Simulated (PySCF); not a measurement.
Precursor series W F-CH3. Isolated molecules, 0 K electronic values unless said otherwise. One relaxed conformer stands for each flexible species; it need not be the lowest.

Level of theory: B3LYP-D3(BJ)/def2-TZVP // r2SCAN-D4/def2-SVP (PySCF 2.14.0). All candidates: neutral, multiplicity 1. B3LYP has the VWN-RPA correlation part, as in Gaussian. 

```json
{
 "HOMO": "-7.83 eV",
 "HOMO–LUMO gap": "4.86 eV",
 "LUMO": "-2.96 eV"
}
```

### Question
Which member has these values?
A. [W(CH3)6]
B. [W(F)6]
C. [W(F)3(CH3)3]
D. [W(F)2(CH3)4]

### Answer
D, [W(F)2(CH3)4]. The others give [W(F)3(CH3)3]: -8.07 eV, 4.54 eV, -3.52 eV; [W(F)6]: -12.47 eV, 7.47 eV, -5.00 eV; [W(CH3)6]: -6.80 eV, 4.55 eV, -2.25 eV
